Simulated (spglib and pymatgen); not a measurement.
```cif
data_Ce2Cl2O2
_chemical_formula_sum 'Ce2 Cl2 O2'
_space_group_name_H-M_alt 'P4/nmm :1'
_space_group_IT_number 129
_space_group_name_Hall 'P 4ab 2ab -1ab'
_cell_length_a 4.05723
_cell_length_b 4.05723
_cell_length_c 6.89940
_cell_angle_alpha 90.000
_cell_angle_beta 90.000
_cell_angle_gamma 90.000
loop_
_space_group_symop_operation_xyz
  'x, y, z'
  '-y+1/2, x+1/2, z'
  '-x, -y, z'
  'y+1/2, -x+1/2, z'
  'x+1/2, -y+1/2, -z'
  '-y, -x, -z'
  '-x+1/2, y+1/2, -z'
  'y, x, -z'
  '-x+1/2, -y+1/2, -z'
  'y, -x, -z'
  'x+1/2, y+1/2, -z'
  '-y, x, -z'
  '-x, y, z'
  'y+1/2, x+1/2, z'
  'x, -y, z'
  '-y+1/2, -x+1/2, z'
loop_
_atom_site_label
_atom_site_type_symbol
_atom_site_symmetry_multiplicity
_atom_site_Wyckoff_symbol
_atom_site_fract_x
_atom_site_fract_y
_atom_site_fract_z
_atom_site_occupancy
Ce1 Ce 2 c 0.50000 0.00000 0.17605 1
Cl1 Cl 2 c 0.00000 0.50000 0.36887 1
O1 O 2 a 0.00000 0.00000 0.00000 1
```

Q: Compute the powder pattern for Ag Kα radiation (λ = 0.560885 Å).

A: Simulated powder pattern, Ag Kα, λ = 0.560885 Å (kinematic, ideal powder, no thermal factors, no anomalous dispersion; the 30 strongest lines at most, above 1 %, up to 2θ = 30°):

| 2θ (°) | I/Imax (%) | hkl |
|---|---|---|
| 4.66 | 32 | (001) |
| 9.20 | 86 | (101) |
| 9.33 | 10 | (002) |
| 11.22 | 72 | (110) |
| 12.25 | 100 | (102) |
| 14.01 | 6.9 | (003) |
| 14.61 | 30 | (112) |
| 15.89 | 41 | (200) |
| 16.12 | 4.6 | (103) |
| 16.57 | 6.1 | (201) |
| 17.98 | 26 | (113) |
| 18.39 | 30 | (211) |
| 18.46 | 7.7 | (202) |
| 20.11 | 49 | (212) |
| 20.35 | 22 | (104) |
| 21.25 | 9.6 | (203) |
| 21.87 | 6.6 | (114) |
| 22.55 | 14 | (220) |
| 24.40 | 6.7 | (301) |
| 24.45 | 3.5 | (222) |
| 25.25 | 15 | (310) |
| 25.74 | 12 | (302) |
| 25.93 | 21 | (214) |
| 26.07 | 6.3 | (115) |
| 26.64 | 5.0 | (223) |
| 26.97 | 9.2 | (312) |
| 28.46 | 7.0 | (205) |
| 28.99 | 12 | (313) |
| 29.25 | 7.6 | (321) |
| 29.59 | 3.4 | (215) |

Structure: Materials Project mp-22952, relaxed with DFT. Worked out with spglib and pymatgen to 0.01 Å.
